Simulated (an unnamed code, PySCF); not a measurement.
Reaction 2 R1 → P1 + P2, each structure at its B3LYP-D3(BJ)/def2-TZVP stationary point, reached from a drawn start (curvature not checked).
P1: I3Te (SMILES I[Te](I)I), charge 0, multiplicity 2.
R1, I2Te (SMILES I[Te]I) (charge 0, multiplicity 1):
```xyz
3

Te     0.00504     0.00500    -1.14334
I      2.10530    -0.00618     0.58089
I     -2.11034     0.00119     0.56235
```
P2: ITe (SMILES [Te]I), charge 0, multiplicity 2.

P less R. No zero-point or thermal terms; singlets are restricted closed shells; open shells are unrestricted; no spin–orbit coupling.

Correlated levels freeze the cores. In cc and def2 sets filled d and f shells under p-block atoms count as core.

Run with the unnamed code (Gaussian basis) for Hartree–Fock, density functionals and correlated methods; PySCF for M06-2X and the D3/D4 terms. No computed number here is a measurement. Elements past Kr take the def2 small-core potentials, without spin–orbit coupling.

```csv
level,reaction energy (kJ/mol)
revPBE/def2-TZVPP,72.2
PBE0-D4/def2-TZVPP,98.1
BHLYP/def2-TZVPP,107.5
BHLYP-D3(BJ)/def2-TZVPP,109.5
M06-2X/def2-TZVPP,95.8
CAM-B3LYP/def2-TZVPP,110.1
CAM-B3LYP-D4/def2-TZVPP,___
wB97X-V/def2-TZVPP,___
SCS-MP2/def2-SVP,___
```

Problem. Fill in the missing entries.

Solution. 
- CAM-B3LYP-D4/def2-TZVPP, reaction energy (kJ/mol): 109.6
- wB97X-V/def2-TZVPP, reaction energy (kJ/mol): 132.1
- SCS-MP2/def2-SVP, reaction energy (kJ/mol): 126.5

The unnamed code is a quantum-chemistry and plane-wave program.
